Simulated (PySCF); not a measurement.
Gas-phase reaction: 2 GeCl₂ + 2 H = 2 GeHCl + Cl₂

Computed with PySCF (xtb for GFN2) and rigid-rotor harmonic-oscillator thermochemistry at 1 bar. † marks an energy on the PBE0/def2-TZVP geometry and frequencies; other levels use their own. 6-31G* has spherical d functions here. Open shells (unrestricted): H (multiplicity 2); the rest are closed-shell singlets. GFN2 has no spin-polarisation term. B3LYP is the form with VWN-RPA correlation. Ge: all electrons, no relativistic terms. GeHCl: computed as isolated molecules; such fragments, hydroxides, amides, oligomers or adducts are transient or little studied in the gas. The harmonic model lacks anharmonicity and excited electronic states, which grow with temperature; levels with a mode under 35 cm⁻¹ are left out.

ΔH° and ΔS° at 298 K: B3LYP/6-31G* 3 kJ, -69 J/K; B3LYP/def2-TZVP† -11 kJ, -69 J/K; GFN2-xTB -102 kJ, -70 J/K; M06-2X/def2-TZVP† 12 kJ, -69 J/K.

Question: With the heat capacities included, give log10 K (1 bar) at 600, 1200, 1400, 1600, 1800 K from B3LYP/6-31G*, B3LYP/def2-TZVP†, GFN2-xTB, M06-2X/def2-TZVP†.

Answer: 
```csv
T (K),B3LYP/6-31G*,B3LYP/def2-TZVP†,GFN2-xTB,M06-2X/def2-TZVP†
600,-4.1,-2.9,4.9,-4.9
1200,-4.5,-3.9,0.1,-4.9
1400,-4.6,-4.0,-0.6,-4.9
1600,-4.7,-4.2,-1.2,-5.0
1800,-4.7,-4.3,-1.6,-5.0
```
